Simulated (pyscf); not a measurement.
`[F][SiH]([SiH3])[GeH3]` + `[H][H]` + `[OH2]` → `[SiH3][SiH2][GeH3]` + `[FH]` + `[OH2]`, a multi-bond step (singlet surface; F–Si, H–H, H–O broken, H–Si, F–H, H–O formed). Structures and frequencies: ωB97X-D3(BJ)/def2-SVP in PySCF. Energies in kcal/mol from the separated reactants.

AM1 to PM7: differences of heats of formation from MOPAC, which are fitted to 298 K values and so differ in kind from electronic energies by zero-point and thermal terms. 

Question: In single points PM7 puts the saddle at 95.9 kcal/mol and the reaction energy at +70.7 kcal/mol. Should these be trusted to within a few kcal/mol? Compare with ωB97M-D3(BJ)/def2-TZVP.

Answer: ωB97M-D3(BJ)/def2-TZVP gives ΔE‡ = 41.9 kcal/mol and ΔE = +22.4 kcal/mol. PM7 lies 54.0 kcal/mol over it in the barrier and 48.3 kcal/mol over it in the reaction energy, so on this step it does not hold to within 3.0 kcal/mol. ωB97M-D3(BJ)/def2-TZVP has limits of its own. On the reactant side the descent ends in a complex (not fully relaxed), 6.0 kcal/mol under the separated species and 49.1 kcal/mol under the saddle at ωB97X-D3(BJ)/def2-TZVP. On the product side the descent ends in a bound adduct, 14.5 kcal/mol under the separated species and 35.0 kcal/mol under the saddle at ωB97X-D3(BJ)/def2-TZVP. One saddle was located; it need not be the lowest between these sides. In the def2 sets elements up to Kr have no core potential.
